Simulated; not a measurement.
DFT, PBE, plane waves, the program's default PAW files: BaClF, atoms displaced (from the phase in space group 129, mp-23432) (F2Cl2Ba2), 6 atoms. Basis and mesh were picked for this test and aren't claimed converged.

| Property | Result |
|---|---|
| cell | 4.42, 4.42, 7.28 Å; 90, 90, 90° |
| distance to the nearest atom | 2.58 to 3.25 Å |
| task | md |
| k mesh | 4×4×2 |
| hamiltonian.xc | pbe |
| kind of files | paw |
| scf.occupations.method | fermi_dirac |
| scf.occupations.width | 0.05 eV |
| output.forces | true |
| md.timestep | 1 fs |
| md.n_steps | 12 |
| md.ensemble | nve |
| md.temperature | 300 K |
| md.initial_velocities | maxwell_boltzmann |
| md.seed | 7 |
| binding of workers (--pin) | off |
| k-point pools (--kpoint-pools) | 1 |
| memory maximum (--max-ram) | 8GiB |
| accuracy | medium (default) |
| basis.precision | auto (default) |
| basis.xc_grid | 2 (default) |
| scf.mixing.preconditioner | auto (default) |
| scf.convergence.dr2_threshold | 6e-09 (default) |
| scf.lower_state_search | light (default) |
| k-points after symmetry | 20 |
| bands at the start | 30 |
| electrons | 48 |
| plane waves at Γ | 2801 |
| cutoff (eV) | 420 |
| FFT grid | 30×30×50 |
| symmetry operations | 1 |

One run each.

All on 4 threads. Base settings, kept where nothing else is said: scf.eigensolver.kind = auto (default), scf.mixing.algorithm = auto (default) (md.density_extrapolation not set). The settings tried:
- the base settings
- md.density_extrapolation = second_order
- scf.mixing.algorithm = anderson
- scf.mixing.algorithm = broyden
- md.density_extrapolation = transplant
- md.density_extrapolation = none
- scf.eigensolver.kind = davidson

**Question.** Which settings need the fewest SCF iterations (all cycles of the run, searches included), which the most, and do any fail to converge?

**Answer.** Fewest SCF iterations (all cycles of the run, searches included): md.density_extrapolation = second_order (39). Most among those that reach the base run's result: md.density_extrapolation = none (91). All converged.

| setting | SCF iterations (all cycles of the run, searches included) | applications of H to a band | end |
|---|---|---|---|
| md.density_extrapolation = second_order | 39 | 84613 | converged |
| scf.mixing.algorithm = broyden | 56 | 89754 | converged |
| the base settings | 57 | 94755 | converged |
| scf.mixing.algorithm = anderson | 57 | 93011 | converged |
| scf.eigensolver.kind = davidson | 64 | 144254 | converged |
| md.density_extrapolation = transplant | 68 | 114450 | converged |
| md.density_extrapolation = none | 91 | 128028 | converged |

An iteration's cost differs between solvers, so these counts don't give the time.

Keys are those of the program.
